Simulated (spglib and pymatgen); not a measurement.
# CsMn₂V₂ClO₇ in Pma2

```cif
data_Cl2Cs2Mn4O14V4
_chemical_formula_sum 'Cs2 Mn4 V4 Cl2 O14'
_space_group_name_H-M_alt 'Pma2'
_space_group_IT_number 28
_space_group_name_Hall 'P 2 -2a'
_cell_length_a 15.19317
_cell_length_b 5.65172
_cell_length_c 5.40999
_cell_angle_alpha 90.000
_cell_angle_beta 90.000
_cell_angle_gamma 90.000
loop_
_space_group_symop_operation_xyz
  'x, y, z'
  '-x, -y, z'
  '-x+1/2, y, z'
  'x+1/2, -y, z'
loop_
_atom_site_label
_atom_site_type_symbol
_atom_site_symmetry_multiplicity
_atom_site_Wyckoff_symbol
_atom_site_fract_x
_atom_site_fract_y
_atom_site_fract_z
_atom_site_occupancy
Cs1 Cs 2 c 0.25000 0.03620 0.89560 1
Mn1 Mn 2 b 0.50000 0.50000 0.92690 1
Mn2 Mn 2 a 0.00000 0.00000 0.30750 1
V1 V 4 d 0.13630 0.51710 0.40000 1
Cl1 Cl 2 a 0.00000 0.00000 0.78780 1
O1 O 2 c 0.25000 0.42550 0.35120 1
O2 O 4 d 0.11260 0.50190 0.70820 1
O3 O 4 d 0.61960 0.20010 0.29720 1
O4 O 4 d 0.06870 0.32480 0.23040 1
```

Q: How many optical modes are there at Γ, of which symmetry, and which show in IR and Raman spectra?

A: Point group mm2, 26 atoms in the primitive cell, 78 modes. Γ = 19A1 + 17A2 + 20B1 + 22B2. Acoustic: A1 + B1 + B2. IR active: 18A1 + 19B1 + 21B2. Raman active: 18A1 + 17A2 + 19B1 + 21B2. Silent: none. (Labels as in phonopy's character tables, standard setting.)

Coordinates from mp-561100 of the Materials Project (computed, not measured). (spglib and pymatgen; tolerance 0.01 Å.)
